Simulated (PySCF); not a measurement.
Input for PySCF: R-B3LYP/3-21G on C2H6GeO (SMILES C=[CH][GeH2][OH]), a point of a torsion scan.

```python
from pyscf import gto, scf, dft, mp
from pyscf.data.elements import chemcore

mol = gto.M(
    atom='''
    C     1.79986614   -0.12787172    0.11818993
    C     0.67987454    0.17647266   -0.51509650
    Ge   -1.05089939    0.38047865    0.37699834
    O    -2.12681245   -0.89695343   -0.14201940
    H     1.82026297   -0.25857532    1.18918242
    H     2.74194689   -0.25690736   -0.39408269
    H     0.69932024    0.29945264   -1.59199997
    H    -1.72649899    1.69951993    0.06410170
    H    -0.95932737    0.15134660    1.85567018
    H    -2.67345267   -0.74527233   -0.90888771
    ''',
    basis='3-21g',
    charge=0, spin=0, verbose=3, max_memory=1800)
mf = dft.RKS(mol, xc='b3lyp')
mf.conv_tol = 1e-8
mf.max_cycle = 100
mf.kernel()
if not mf.converged:
    mf = mf.newton().run(mf.mo_coeff, mf.mo_occ)
```

What total energy does the run end on?

-2221.1828 hartree.
